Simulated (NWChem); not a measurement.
```json
[
 {"": "A", "SMILES": "O=C[SiH2]O", "formula": "CH4O2Si", "geometry optimised at": "B3LYP/6-31G* (spherical d)"},
 {"": "B", "SMILES": "C([SiH2]F)(F)=C", "formula": "C2H4F2Si", "geometry optimised at": "B3LYP/6-31G* (spherical d)"},
 {"": "C", "SMILES": "[SiH](F)(C=C)F", "formula": "C2H4F2Si", "geometry optimised at": "B3LYP/6-31G* (spherical d)"},
 {"": "D", "SMILES": "C(=O)O[SiH3]", "formula": "CH4O2Si", "geometry optimised at": "B3LYP/6-31G* (spherical d)"}
]
```

Question: Rank by solvation free energy in water, lowest first, as NWChem gives it at B3LYP/6-31G* with SMD on gas-phase geometries. Flexible species stand in one conformer each, which need not be the lowest.

Answer: A (-3.3 kcal/mol), D (-0.6 kcal/mol), C (1.0 kcal/mol), B (2.2 kcal/mol)
